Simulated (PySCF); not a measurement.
Cartesian coordinates (Å):
```xyz
9

Zr     0.2743    -0.0410    -0.0298
O     -1.1514    -0.9972    -0.9189
H     -1.8557    -1.4736    -1.3578
O      1.8260     0.0184    -1.1814
H      2.5930     0.0461    -1.7528
O      0.7280    -0.9462     1.6170
H      0.9477    -1.3928     2.4342
O     -0.3054     1.7608     0.3639
H     -0.5891     2.6538     0.5577
```
Charge 0, spin multiplicity 1.

Question: Predict the LUMO, HOMO–LUMO gap, total energy, HOMO and dipole moment from TPSSh-D3(BJ)/def2-TZVP // r2SCAN-D4/def2-SVP (PySCF).

Answer: 
```yaml
LUMO: -0.19 eV
HOMO–LUMO gap: 7.34 eV
total_energy: -9544.34 eV
HOMO: -7.52 eV
dipole_moment: 0.00 D
```
